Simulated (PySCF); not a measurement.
C2H5BFNO, SMILES C1[C@H](F)B(N)O1.

The structure is a stationary point at B3LYP-D3(BJ)/def2-SVP. The structure was generated by enumeration; whether it is a known compound was not checked. The values are those of a single conformer.

Two levels are set side by side: TDA-PBE/def2-SVPD (PySCF) and TDA-M06-2X/def2-SVPD (PySCF). Vertical, same geometry. The lowest singlet is HOMO→LUMO+1 74 %, HOMO→LUMO 24 % with PBE and HOMO→LUMO 79 % with the other functional; states are paired by order. Differences are taken from unrounded values.

```csv
quantity,TDA-M06-2X
lowest singlet excitation (eV),7.10
lowest triplet excitation (TDA) (eV),6.53
first bright state (f over 0.05) (eV),7.93
its oscillator strength,0.09
```

**Question.** What does TDA-PBE give, and how far is it from TDA-M06-2X? (An estimate is asked for; the answer gives what the named calculation found.)

**Answer.** 
| quantity | TDA-PBE | TDA-PBE minus TDA-M06-2X |
|---|---|---|
| lowest singlet excitation (eV) | 6.16 | -0.95 |
| lowest triplet excitation (TDA) (eV) | 5.64 | -0.89 |
| first bright state (f over 0.05) (eV) | 6.74 | -1.19 |
| its oscillator strength | 0.05 | -0.04 |

A lower first singlet is the usual sign of a functional without exact exchange. Differences between two approximate levels are no errors against the true value.

Rough cost on one machine, each run with all the roots and properties that it gave: TDA-M06-2X against TDA-PBE about 9 times.
